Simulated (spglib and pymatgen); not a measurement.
Space group Pnma (No. 62); a = 7.477 Å, b = 6.491 Å, c = 7.466 Å, α = 90.00°, β = 90.00°, γ = 90.00°

```tsv
atom	site	symmetry	x	y	z
Li	4a	-1	0.0000	0.0000	0.0000
V	4c	.m.	0.1694	0.2500	0.7277
As	4c	.m.	0.3756	0.2500	0.1273
O	4c	.m.	0.1857	0.2500	0.0008
O	8d	1	0.3734	0.0449	0.2671
O	4c	.m.	0.1154	0.7500	0.1727
O	4c	.m.	0.0645	0.2500	0.4941
```

All O atoms are moved by 0.15 Å along [100], the rest is kept.

Q: Give the symmetry of the changed crystal and its independent sites.

A: Orthorhombic, point group mm2 (order 4, from 8), Pearson symbol oP32. Geometry alone; nothing is said of energy. Sites in one of the equivalent settings:

Space group Pmc2₁ (No. 26); a = 6.491 Å, b = 7.466 Å, c = 7.477 Å, α = β = γ = 90.00°

```tsv
atom	site	symmetry	x	y	z
Li	4c	1	0.2500	0.2500	0.5000
V	2b	m..	0.5000	0.0223	0.8306
V	2a	m..	0.0000	0.4777	0.1694
As	2b	m..	0.5000	0.3773	0.1244
As	2a	m..	0.0000	0.1227	0.8756
O	2b	m..	0.5000	0.2508	0.3344
O	2a	m..	0.0000	0.2492	0.7058
O	4c	1	0.2949	0.5171	0.1467
O	4c	1	0.2051	0.0171	0.3934
O	2b	m..	0.5000	0.0773	0.6355
O	2a	m..	0.0000	0.4227	0.4047
O	2a	m..	0.0000	0.2441	0.0846
O	2b	m..	0.5000	0.7441	0.4555
```

The structure is the DFT-relaxed one (GGA, GGA+U or r2SCAN) of Materials Project entry mp-17387. By spglib and pymatgen, symprec 0.01 Å.
